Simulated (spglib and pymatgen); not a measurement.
**Ag3O4: a form to analyse**

Space group P2₁/c (No. 14); a = 3.6010 Å, b = 9.2317 Å, c = 5.6763 Å, α = 90.00°, β = 104.60°, γ = 90.00°

| atom | site | symmetry | x | y | z |
|---|---|---|---|---|---|
| Ag | 4e | 1 | 0.7868 | 0.1416 | 0.0492 |
| Ag | 2d | -1 | 0.5000 | 0.0000 | 0.5000 |
| O | 4e | 1 | 0.5462 | 0.1910 | 0.3309 |
| O | 4e | 1 | 0.0248 | 0.9553 | 0.2265 |

Task: Which lines does a powder of this crystal give with Cu Kα1 radiation (λ = 1.54056 Å)?

Result: Simulated powder pattern, Cu Kα1, λ = 1.54056 Å (kinematic, ideal powder, no thermal factors, no anomalous dispersion; the 30 strongest lines at most, above 1 %, up to 2θ = 90°):

```tsv
2θ (°)	d (Å)	I/Imax (%)	hkl
19.21	4.616	12	(020)
25.18	3.534	12	(021)
27.33	3.260	68	(110)
28.32	3.148	25	(-1 1 1)
32.58	2.746	39	(002)
33.02	2.711	41	(-1 2 1)
33.35	2.685	100	(031)
35.14	2.552	40	(111)
36.15	2.483	20	(-1 0 2)
37.48	2.398	28	(-1 1 2)
39.02	2.307	7.8	(130)
39.11	2.302	38	(121)
39.75	2.266	12	(-1 3 1)
41.25	2.187	13	(-1 2 2)
47.20	1.924	10.0	(140)
51.19	1.783	11	(122)
51.80	1.763	19	(-2 1 1)
52.22	1.750	11	(051)
53.82	1.702	11	(023)
54.10	1.694	10	(-1 2 3)
56.35	1.631	11	(150)
58.62	1.574	16	(033)
58.88	1.567	14	(-1 3 3)
60.44	1.530	11	(211)
62.64	1.482	14	(142)
62.65	1.482	9.4	(-1 5 2)+(061)
63.86	1.456	8.8	(113)
64.61	1.441	10	(-2 1 3)
67.27	1.391	14	(240)
69.26	1.355	12	(-2 4 2)
```

Structure: Materials Project mp-1605, relaxed with DFT. (spglib and pymatgen; tolerance 0.01 Å.)
